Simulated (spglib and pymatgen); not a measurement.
Simulated powder pattern, Co Kα, λ = 1.79026 Å (kinematic, ideal powder, no thermal factors, no anomalous dispersion; the 14 strongest lines at most, above 1 %, up to 2θ = 90°):

```csv
2θ (°),I/Imax (%)
15.08,55
30.43,11
43.30,13
46.11,100
46.36,29
53.84,64
63.32,1.6
65.30,7.8
79.45,18
79.82,20
81.45,4.2
87.40,3.3
```

Task: To which candidate does the pattern belong?
A) Al2Zn, P-3m1 (No. 164), a = b = 2.8013 Å, c = 6.8219 Å, α = β = 90.00°, γ = 120.00°
B) ZnS, P3m1 (No. 156), a = b = 3.8090 Å, c = 43.5765 Å, α = β = 90.00°, γ = 120.00°
C) ZnS, P6₃mc (No. 186), a = b = 3.8075 Å, c = 43.5957 Å, α = β = 90.00°, γ = 120.00°
D) ZnS, P3m1 (No. 156), a = b = 3.8095 Å, c = 43.6273 Å, α = β = 90.00°, γ = 120.00°

Result: A, Al2Zn, P-3m1 (No. 164), a = b = 2.8013 Å, c = 6.8219 Å, α = β = 90.00°, γ = 120.00°

Other candidates: ZnS, DFT-relaxed, Materials Project mp-557054; ZnS, DFT-relaxed, Materials Project mp-556716; ZnS, DFT-relaxed, Materials Project mp-561196.

Coordinates from mp-1206713 of the Materials Project (computed, not measured). Analysis: spglib and pymatgen, 0.01 Å.
